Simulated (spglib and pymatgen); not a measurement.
## BaV₂Cu(AgO₄)₂ structure problem

```cif
data_Ag4Ba2Cu2O16V4
_chemical_formula_sum 'Ba2 V4 Cu2 Ag4 O16'
_space_group_name_H-M_alt 'P-1'
_space_group_IT_number 2
_space_group_name_Hall '-P 1'
_cell_length_a 5.47899
_cell_length_b 5.70594
_cell_length_c 14.52687
_cell_angle_alpha 94.990
_cell_angle_beta 90.485
_cell_angle_gamma 117.818
loop_
_atom_site_label
_atom_site_type_symbol
_atom_site_symmetry_multiplicity
_atom_site_Wyckoff_symbol
_atom_site_fract_x
_atom_site_fract_y
_atom_site_fract_z
_atom_site_occupancy
Ba1 Ba 2 i 0.53280 0.04380 0.25130 1
V1 V 2 i 0.15910 0.31770 0.12690 1
V2 V 2 i 0.14250 0.28370 0.62510 1
Cu1 Cu 1 d 0.50000 0.00000 0.00000 1
Cu2 Cu 1 f 0.50000 0.00000 0.50000 1
Ag1 Ag 2 i 0.17010 0.33160 0.91030 1
Ag2 Ag 2 i 0.18950 0.37630 0.41190 1
O1 O 2 i 0.42150 0.23780 0.08680 1
O2 O 2 i 0.82340 0.07850 0.08060 1
O3 O 2 i 0.23410 0.03370 0.58480 1
O4 O 2 i 0.21550 0.81910 0.39940 1
O5 O 2 i 0.14540 0.29490 0.24360 1
O6 O 2 i 0.20110 0.33660 0.74270 1
O7 O 2 i 0.64840 0.41680 0.41900 1
O8 O 2 i 0.23960 0.63970 0.10390 1
```

Q: List the strongest reflections for Ag Kα radiation (λ = 0.560885 Å).

A: Simulated powder pattern, Ag Kα, λ = 0.560885 Å (kinematic, ideal powder, no thermal factors, no anomalous dispersion; the 30 strongest lines at most, above 1 %, up to 2θ = 30°):

```tsv
2θ (°)	d (Å)	I/Imax (%)	hkl
7.42	4.337	18	(0 -1 2)
8.20	3.920	19	(102)
8.23	3.910	20	(-1 1 2)
10.43	3.086	13	(0 -1 4)
10.82	2.975	85	(-1 0 4)
10.94	2.943	79	(1 -1 4)
11.20	2.874	91	(110)
11.34	2.838	100	(1 -2 0)
11.50	2.799	64	(014)
11.75	2.739	95	(2 -1 0)
13.37	2.408	41	(006)+(-2 0 1)
13.81	2.333	10	(-2 0 2)
14.02	2.299	24	(2 -2 2)+(022)
14.86	2.168	46	(0 -2 4)
16.45	1.960	35	(204)
16.49	1.955	35	(-2 2 4)
17.86	1.806	12	(008)+(1 -3 3)
18.36	1.758	12	(0 -1 8)+(2 -3 3)
18.83	1.714	18	(2 1 -4)+(1 -1 8)
19.14	1.687	17	(2 -3 4)
19.30	1.673	19	(030)+(3 -1 3)
19.83	1.628	17	(-3 1 4)
20.03	1.613	49	(300)+(3 -2 4)
20.13	1.605	11	(-1 3 4)
20.28	1.593	25	(3 -3 0)+(-2 3 4)
21.97	1.472	11	(2 -2 8)
22.51	1.437	10	(220)
22.80	1.419	11	(2 -4 0)
23.12	1.400	11	(028)+(1 -1 10)
23.63	1.370	14	(4 -2 0)
```

The structure is the DFT-relaxed one (GGA, GGA+U or r2SCAN) of Materials Project entry mp-1192702. By spglib and pymatgen, symprec 0.01 Å.
